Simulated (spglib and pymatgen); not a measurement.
ScIr is taken in the cubic space group Pm-3m (No. 221), the CsCl type structure, Pearson symbol cP2. Conventional cell: a = b = c = 3.218 Å, α = β = γ = 90.00°. Sc on 1b has 8 Ir at 2.787 Å and 6 Sc at 3.218 Å. Ir on 1a is surrounded by 8 Sc at 2.787 Å and 6 Ir at 3.218 Å. (Neighbours: up to the widest gap in distance over summed covalent radii, below 1.35, at either atom.)

Q: List the strongest reflections for Cu Kα radiation (λ = 1.54184 Å).

A: Simulated powder pattern, Cu Kα, λ = 1.54184 Å (kinematic, ideal powder, no thermal factors, no anomalous dispersion; the 30 strongest lines at most, above 1 %, up to 2θ = 90°):

```csv
2θ (°),d (Å),I/Imax (%),hkl
27.72,3.218,48,(100)
39.60,2.276,100,(110)
49.02,1.858,15,(111)
57.25,1.609,17,(200)
64.77,1.439,20,(210)
71.85,1.314,35,(211)
85.30,1.138,11,(220)
```

Coordinates from mp-1129 of the Materials Project (computed, not measured). (spglib and pymatgen; tolerance 0.01 Å.)
